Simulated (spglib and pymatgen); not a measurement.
**CoTeO₄: a form to analyse**

An unreduced description of a crystal follows.

```xyz
12
Lattice="-3.4192 4.6542 -5.1414 -2.1260 0.0000 5.1414 5.5452 0.0000 0.0000" Properties=species:S:1:pos:R:3 pbc="T T T"
Co     3.3821     0.7115     0.8314
Co    -1.1001     3.0386    -1.7393
O     -2.6937     4.0498    -2.6227
O      0.4935     2.0275    -0.8559
O      3.2012     1.5597    -1.0347
O     -0.9192     3.8868     0.1267
O      2.1381     2.1905     1.5360
O     -0.5695     1.7227     1.7148
O      0.1438     4.5176    -2.4440
O     -3.7567     4.3546    -0.0520
Te     0.6095     3.0386     0.8314
Te    -0.4535     0.7115     3.4021
```

Task: What is the symmetry of this crystal? Give space group, standard cell and sites.

Result: Monoclinic, point group 2/m, Pearson symbol mP12; the primitive cell holds 12 atoms. Sites, in one of the equivalent choices of origin:

Space group P2₁/c (No. 14); a = 5.5452 Å, b = 4.6542 Å, c = 5.5636 Å, α = γ = 90.00°, β = 112.47°

```tsv
atom	site	symmetry	x	y	z
Co	2c	-1	0.0000	0.0000	0.5000
Te	2b	-1	0.5000	0.5000	0.5000
O	4e	1	0.1718	0.3178	0.3629
O	4e	1	0.6467	0.2173	0.3282
```

Structure: Materials Project mp-1226075, relaxed with DFT. (spglib and pymatgen; tolerance 0.01 Å.)
